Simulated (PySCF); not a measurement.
Gas-phase reaction: 3 CH3SiH3 + 4 CH3Cl ⇌ 3 (CH3)2SiH2 + 3 H2 + CCl4

Energies from PySCF, thermal terms from the rigid-rotor harmonic-oscillator model, ideal gas at 1 bar. † marks an energy on the PBE0/def2-TZVP geometry and frequencies; other levels use their own. MP2 and CCSD(T) freeze the core. 6-31G* has spherical d functions here. All species are closed-shell singlets. B3LYP is the form with VWN-RPA correlation. MP2 isn't extrapolated to the basis-set limit. CCSD(T) isn't extrapolated to the basis-set limit.

```tsv
level	ΔH°(298 K), kJ
B3LYP/def2-TZVP†	105
BLYP/def2-TZVP†	93
CCSD(T)/def2-TZVPP†	?
HF/6-31G*	219
MP2/def2-SVP†	?
MP2/def2-TZVPP†	?
PBE0/def2-TZVP	?
LDA/def2-TZVP†	16
```

Question: Fill in the missing entries.

Answer: 
- CCSD(T)/def2-TZVPP†, ΔH°(298 K), kJ: 69
- MP2/def2-SVP†, ΔH°(298 K), kJ: 53
- MP2/def2-TZVPP†, ΔH°(298 K), kJ: 37
- PBE0/def2-TZVP, ΔH°(298 K), kJ: 81
